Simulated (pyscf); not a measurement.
# Four-centre exchange: `[NH]=[Ta]([NH2])([NH2])[NH2]` + `[OH2]` → `[NH]=[Ta]([NH2])([NH2])[OH]` + `[NH3]`

Gas phase, singlet surface, charge 0. Bonds broken: Ta1–N2, O13–H14. Bonds formed: Ta1–O13, N2–H14. Optimised with ωB97X-D3(BJ)/def2-SVP in PySCF.

Transition state (Å):

```xyz
15

Ta    -0.5186     0.3320     0.1485
N      1.0541     1.8480     0.2714
N      0.3049    -1.2001    -0.2210
N     -2.4238     0.5534    -0.4774
N     -0.9693     0.1264     2.0756
H      0.8929     2.6882     0.8262
H      1.9879     1.5063     0.4939
H      0.4951    -2.1430    -0.5405
H     -2.6535     0.9332    -1.3920
H     -3.2212     0.0488    -0.0992
H     -1.5302     0.7918     2.6044
H     -0.6569    -0.6186     2.6913
O     -0.1518     1.5009    -1.7389
H      0.6761     1.8917    -1.0202
H      0.1868     1.0268    -2.5067
```

One imaginary mode, 915i cm⁻¹; descent along it reached the two sides named, in the forms told below.

| bond | change | reactant side (Å) | saddle | product side |
|---|---|---|---|---|
| Ta1–N2 | breaks | 2.072 | 2.188 | 2.392 |
| O13–H14 | breaks | 0.987 | 1.164 | 2.300 |
| Ta1–O13 | forms | 2.447 | 2.250 | 2.000 |
| N2–H14 | forms | 1.930 | 1.346 | 1.021 |

Electronic energies relative to the separated reactants (kcal/mol):

| level | barrier | reaction energy | reverse barrier |
|---|---|---|---|
| ωB97X-D3(BJ)/def2-TZVP | -6.4 | -14.6 | 8.2 |
| PBE/def2-TZVP | -6.0 | -15.1 | 9.2 |
| r²SCAN/def2-TZVP | -7.6 | -15.8 | 8.2 |
| B3LYP-D3(BJ)/def2-TZVP | -5.0 | -15.2 | 10.2 |
| PBE0-D3(BJ)/def2-TZVP | -6.5 | -14.5 | 8.0 |
| M06-2X/def2-TZVP | -6.7 | -14.3 | 7.6 |
| ωB97M-D3(BJ)/def2-TZVP | -4.6 | -15.2 | 10.5 |
| HF/def2-TZVP | 8.1 | -16.5 | 24.6 |

With ωB97M-D3(BJ)/def2-TZVP energies and thermal terms (ideal gas, 1 atm, RRHO with modes under 100 cm⁻¹ raised to 100, one conformer, R ln 2 for chiral ones without a mode under 150 cm⁻¹), in kcal/mol:

```tsv
T (K)	ΔH‡	ΔG‡	ΔH	ΔG
298	-5.1	6.9	-14.7	-14.7
600	-5.4	19.3	-15.0	-14.7
900	-4.9	31.6	-15.1	-14.5
1200	-4.2	43.7	-15.2	-14.3
```

On the reactant side the descent ends in an adduct with a O–Ta contact, 10.7 kcal/mol under the separated species and 4.4 kcal/mol under the saddle at ωB97X-D3(BJ)/def2-TZVP. On the product side the descent ends in an adduct with a N–Ta contact (not fully relaxed), 13.9 kcal/mol under the separated species and 22.1 kcal/mol under the saddle at ωB97X-D3(BJ)/def2-TZVP. At ωB97X-D3(BJ)/def2-TZVP, PBE, r²SCAN, B3LYP-D3(BJ), PBE0-D3(BJ), M06-2X, ωB97M-D3(BJ) the saddle lies under the separated reactants, which points to a path from their complex (located at ωB97X-D3(BJ) alone). What is counted as formed (O–Ta) is already present as a longer contact in the reactant adduct; forming that adduct is a step of its own. What is counted as broken (N–Ta) persists as a longer contact in the product adduct; parting that adduct is a step of its own. One saddle was located; it need not be the lowest between these sides. Elements past Kr carry the def2 core potentials, without spin-orbit coupling.
